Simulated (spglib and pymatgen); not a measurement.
# Y3BCl3: a form to analyse

```cif
data_B8Cl24Y24
_chemical_formula_sum 'Y24 B8 Cl24'
_space_group_name_H-M_alt 'I4132'
_space_group_IT_number 214
_space_group_name_Hall 'I 4bd 2c 3'
_cell_length_a 10.87601
_cell_length_b 10.87601
_cell_length_c 10.87601
_cell_angle_alpha 90.000
_cell_angle_beta 90.000
_cell_angle_gamma 90.000
loop_
_atom_site_label
_atom_site_type_symbol
_atom_site_symmetry_multiplicity
_atom_site_Wyckoff_symbol
_atom_site_fract_x
_atom_site_fract_y
_atom_site_fract_z
_atom_site_occupancy
Y1 Y 24 g 0.11022 0.36022 0.12500 1
B1 B 8 a 0.12500 0.12500 0.12500 1
Cl1 Cl 24 h 0.11855 0.13145 0.62500 1
```

### Question
List the strongest reflections for Cu Kα radiation (λ = 1.54184 Å).

### Answer
Simulated powder pattern, Cu Kα, λ = 1.54184 Å (kinematic, ideal powder, no thermal factors, no anomalous dispersion; the 30 strongest lines at most, above 1 %, up to 2θ = 90°):

```
2θ (°)  d (Å)  I/Imax (%)          hkl
------  -----  ----------  -----------
11.51   7.691          35        (110)
20.00   4.440          14        (211)
25.91   3.439         1.8        (310)
28.43   3.140          29        (222)
30.76   2.907          42        (321)
32.94   2.719         100        (400)
35.00   2.564         3.8  (411)+(330)
38.84   2.319          22        (332)
42.38   2.133         7.6  (510)+(431)
47.28   1.923          64        (440)
48.83   1.865         2.6  (530)+(433)
51.82   1.764         3.5  (532)+(611)
54.69   1.678         5.5        (541)
56.09   1.640          11        (622)
57.47   1.604         4.6        (631)
58.82   1.570          20        (444)
60.16   1.538         4.1  (543)+(550)
62.78   1.480          16  (721)+(633)
67.85   1.381          13  (732)+(651)
69.09   1.360         8.5        (800)
70.32   1.339         2.2  (554)+(811)
76.33   1.248         3.4        (662)
77.51   1.231         3.6        (752)
78.69   1.216          22        (840)
79.86   1.201         2.0  (910)+(833)
82.19   1.173         5.1  (761)+(655)
84.51   1.146         2.4  (930)+(851)
86.82   1.122         5.3  (763)+(932)
87.98   1.110          16        (844)
89.13   1.099         3.4  (941)+(853)
```

Coordinates from mp-1207798 of the Materials Project (computed, not measured). (spglib and pymatgen; tolerance 0.01 Å.)
